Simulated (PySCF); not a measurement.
Gas-phase reaction: 3 H₂O + O₃ → 6 OH

Energies from PySCF (xtb for GFN2), thermal terms from the rigid-rotor harmonic-oscillator model, ideal gas at 1 bar. The comparison is the NASA 1993 polynomial table, which mixes measured and estimated data. After a fit of one offset per element over all species, the range-separated, M06-2X, PBE0/def2-QZVP and CCSD(T)/def2-TZVPP enthalpies, where run, lie to one side of the table for O₃ (+19 kJ/mol): a fault of the table's entry, another state or a shared error of the levels is possible; this was not checked at source. † marks an energy on the PBE0/def2-TZVP geometry and frequencies; other levels use their own. MP2 and CCSD(T) freeze the core. 6-31G* has spherical d functions here. Open shells (unrestricted): OH (multiplicity 2, electronic degeneracy 4); the rest are closed-shell singlets. GFN2 has no spin-polarisation term. Spin-orbit splitting is ignored; it lowers the true energy and changes the entropy of OH. B3LYP is the form with VWN-RPA correlation. MP2 isn't extrapolated to the basis-set limit; its ΔH°(298 K) is 828.7 kJ in def2-SVP and 901.3 kJ in def2-TZVPP. CCSD(T) isn't extrapolated to the basis-set limit; its ΔH°(298 K) is 696.5 kJ in def2-SVP and 748.2 kJ in def2-TZVPP. The harmonic model lacks anharmonicity and excited electronic states, which grow with temperature; levels with a mode under 35 cm⁻¹ are left out. Strong static correlation: O₃. The table's entry may be an old estimate for OH (not checked at source). Warning, large T1 diagnostic: O₃ (CCSD(T)/def2-SVP†, CCSD(T)/def2-TZVPP†).

| level | ΔH°(298 K), kJ | minus table | ΔG°(1600 K), kJ |
|---|---|---|---|
| table | 819.8 | - | 315.7 |
| B3LYP/6-31G* | 725.5 | -94.3 | 215.3 |
| B3LYP/def2-TZVP† | 723.3 | -96.5 | 212.1 |
| BLYP/def2-TZVP† | 822.6 | 2.8 | 311.5 |
| CCSD(T)/def2-SVP† | 696.5 | -123.3 | 185.3 |
| CCSD(T)/def2-TZVPP† | 748.2 | -71.6 | 237.1 |
| GFN2-xTB | 1456.7 | 636.9 | 948.6 |
| M06-2X/def2-TZVP† | 729.1 | -90.7 | 218.0 |
| MP2/def2-SVP† | 828.7 | 8.9 | 317.6 |
| PBE0/def2-QZVP† | 740.6 | -79.2 | 229.5 |
| PBE0/def2-SVP† | 747.2 | -72.6 | 236.1 |
